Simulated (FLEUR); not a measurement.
# Calculated records

Magnetic state of Mn3IrN from several starts. The structure is cubic, space group Pm-3m (No. 221). The conventional cell has a = 3.913 Å, b = 3.913 Å, c = 3.913 Å, α = 90.00°, β = 90.00°, γ = 90.00°. Mn has 2 N at 1.96 Å nearest. Ir has 12 Mn at 2.77 Å nearest. Nearest to N lie 6 Mn at 1.96 Å. Farther neighbours and most contacts between anions are not listed. The calculation used PBE; all-electron FLAPW, Dirac cores, scalar-relativistic bands (and 1 further level or step) in FLEUR MaX-R8.1, with kmax 4.4 1/bohr, gmax 13.2 1/bohr, muffin tin radii Mn: 2.3, Ir: 2.79, N: 1.3 bohr, lmax Mn: [8, 6], Ir: [10, 8], N: [6, 4], hist occupations, smearing width 0.03 eV, mixer Anderson, mixing 0.05, max iterations 90, stop 2.00e-5 me/bohr³, collinear spin, 8×8×8 k-mesh, mesh matched on, starting moments 3.5 3.5 -3.5 0 0 μB in one of its runs. The lowest state found is ferrimagnetic (initial ferri ++-) and the largest site spin moment is 2.83 μB. The next finished state is ferromagnetic, with opposed induced moments, 220 meV a seeded atom higher. The energy gained by spin polarisation is 400 meV a seeded atom and the orbital moment on the atom of largest spin, along its spin (spin–orbit run) is 0.0795 μB. It took 5 runs, 12 min in all on 4 MPI ranks of Intel Xeon 6975P-C (Granite Rapids), shared host (the runs of this entry). The lowest state found is ferrimagnetic, reached from the start ferri ++-, with moments up to 2.83 μB. The next finished state costs 220 meV a seeded atom. The run is spin-polarised, with a total moment of 2.90 μB a cell. Only 3 starts were tried; other patterns of signs, canted and longer-period orders were not.

```xyz
5
Lattice="3.9130 0.0000 0.0000 0.0000 3.9130 0.0000 0.0000 0.0000 3.9130" Properties=species:S:1:pos:R:3 pbc="T T T"
Mn    0.0000    1.9565    1.9565
Mn    1.9565    0.0000    1.9565
Mn    1.9565    1.9565    0.0000
Ir    0.0000    0.0000    0.0000
N     1.9565    1.9565    1.9565
```

[Logs and program files are shortened in this print: banners, set-up blocks, solver, clock and traceback lines can be left out without a mark of their own.]

[Logs are printed without paths, hosts, clocks, repeated set-up lines and the standing remarks that a program may print on its own settings, such as how far it seeks lower states.]

[Hosts, paths, dates, database ids (printed as entryN), source tags and the programs' standing remarks are cut or masked in the printed files.]

[Where a cell is said to come from a database of computed structures, the database is the Materials Project.]
